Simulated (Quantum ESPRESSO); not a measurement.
## Habitual settings against a tight run: CdHClO (P1, 8 atoms in the cell)

Self-consistent single point.

```xyz
8
Lattice="3.7349 0.0000 0.0000 -1.8675 3.2346 0.0000 0.0000 0.0000 10.4195" Properties=species:S:1:pos:R:3 pbc="T T T"
Cd     1.8595     1.0338     5.1258
Cd     0.0437     2.2366    10.3194
H     -0.0579     0.0868     3.2766
H      0.0445     0.0303     8.5460
Cl     1.8628     1.0815     1.5631
Cl    -0.0166     2.0412     6.8593
O     -0.0829     0.0302     4.3151
O      0.0818    -0.0712     9.5832
```

Level of theory: LDA (PZ), GBRV 1.5 ultrasoft (LDA) pseudopotentials (plane waves; Quantum ESPRESSO).

Base settings: ecutwfc = 40 Ry; ecutrho = 200 Ry; occupations = smearing; smearing = gaussian; degauss = 0.000734986 Ry; K_POINTS = automatic 7 7 2 0 0 0; conv_thr = 1e-10 Ry; mixing_beta = 0.3.

Tight run (finer mesh or higher cutoff; not a proven limit): ecutwfc: 40 Ry → 56 Ry; ecutrho: 200 Ry → 280 Ry; conv_thr: 1e-10 Ry → 7.3e-11 Ry; K_POINTS: automatic 7 7 2 0 0 0 → automatic 10 10 3 0 0 0. It gave top of the valence band (on the code's own zero) 3.43 eV; gap on the k-point mesh 2.02 eV; pressure -7.15 GPa; largest force (vector length) 2.126 eV/Å.

Quick runs, as changes from the base:
- A: the base itself
- B: ecutwfc: 40 Ry → 24 Ry; ecutrho: 200 Ry → 120 Ry; degauss: 0.000734986 Ry → 0.0099958 Ry; K_POINTS: automatic 7 7 2 0 0 0 → automatic 1 1 1 0 0 0
- C: ecutwfc: 40 Ry → 45 Ry; ecutrho: 200 Ry → 360 Ry; K_POINTS: automatic 7 7 2 0 0 0 → automatic 3 3 3 1 1 1; input_dft: default → pbesol; potentials: SSSP 1.1.2 precision (PBE) [PBEsol]
- D: ecutwfc: 40 Ry → 24 Ry; ecutrho: 200 Ry → 120 Ry; smearing: gaussian → marzari-vanderbilt; degauss: 0.000734986 Ry → 0.036749 Ry; K_POINTS: automatic 7 7 2 0 0 0 → automatic 6 6 6 1 1 1
- E: ecutwfc: 40 Ry → 20 Ry; ecutrho: 200 Ry → 100 Ry; K_POINTS: automatic 7 7 2 0 0 0 → automatic 2 2 2 1 1 1

Dashes: gap of B, left out as unsure on this mesh or at this smearing; time of B, E, under 30 s; energy of C, another energy zero.

Gaps are read on each run's own mesh, which may miss the band edges.

† marks runs with another functional, U, potentials or spin treatment: their distance from the tight run is not a convergence error alone.

The count of work is k-points × plane waves × bands × iterations; it is no time. Core times come from one kind of shared machine and are given to one figure; runs under 30 s give none.

The starting cell comes from a database of computed structures (which also holds hypothetical and non-ambient phases and stackings), without a prior relaxation at this level. Its atoms were displaced at random from the sites of space group no. 186. In the base run, with a pressure of about -7 GPa the cell is away from its equilibrium volume at this level. In the base run, forces exceed 1 eV/Å.

```tsv
run	energy less tight (meV/atom)	pressure less tight (GPa)	largest miss in a force vector (eV/Å)	gap on the mesh less tight (eV)	count of work / tight	core time / tight (rough)
A	13.6	0.47	0.004	-0.001	0.20	0.2
B	1732.0	1.37	2.560	–	0.0020	–
C†	–	2.09	0.432	1.222	0.20	0.2
D	328.6	-17.45	0.061	0.330	0.65	0.6
E	1326.8	-66.45	0.148	1.895	0.017	–
```

Among the runs at the tight run's level, the energy misses run from 13.6 to 1732.0 meV/atom.

Left out of this page: 1 run of the series outside the window shown, repeating another row's setting, or not comparable.
